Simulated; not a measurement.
composition Si15B, cell Si60B4, brought to this temperature after a much hotter stage, at a temperature that wasn't checked against the liquidus, so perhaps supercooled [in the run: it was liquid; mean temperature 1690 K (target 1800 K); density 2.46 g/cm³, volume -4 % from the start cell's; mean pressure -0.4 GPa against a target of 0; one k-point, which a denser mesh shifts by 0.2 GPa in pressure and 0.11 eV/Å in forces]. The solute's share, one atom in sixteen, is far above doping levels in devices. Bonds are counted up to B-Si 2.82 Å, Si-Si 3.26 Å.

Task: What distribution of B-Si-Si angles does PBE give?

Result: mean 94°, standard deviation 35°.
```tsv
angle (°)	p (1/°)
1.5	0.0000
4.5	0.0000
7.5	0.0000
10.5	0.0000
13.5	0.0000
16.5	0.0000
19.5	0.0000
22.5	0.0000
25.5	0.0000
28.5	0.0000
31.5	0.0003
34.5	0.0021
37.5	0.0051
40.5	0.0095
43.5	0.0125
46.5	0.0137
49.5	0.0117
52.5	0.0099
55.5	0.0077
58.5	0.0062
61.5	0.0051
64.5	0.0050
67.5	0.0049
70.5	0.0051
73.5	0.0063
76.5	0.0067
79.5	0.0077
82.5	0.0080
85.5	0.0090
88.5	0.0105
91.5	0.0106
94.5	0.0112
97.5	0.0103
100.5	0.0107
103.5	0.0106
106.5	0.0110
109.5	0.0099
112.5	0.0097
115.5	0.0095
118.5	0.0092
121.5	0.0089
124.5	0.0073
127.5	0.0072
130.5	0.0070
133.5	0.0071
136.5	0.0065
139.5	0.0057
142.5	0.0048
145.5	0.0048
148.5	0.0045
151.5	0.0041
154.5	0.0034
157.5	0.0031
160.5	0.0026
163.5	0.0018
166.5	0.0019
169.5	0.0013
172.5	0.0010
175.5	0.0005
178.5	0.0002
```
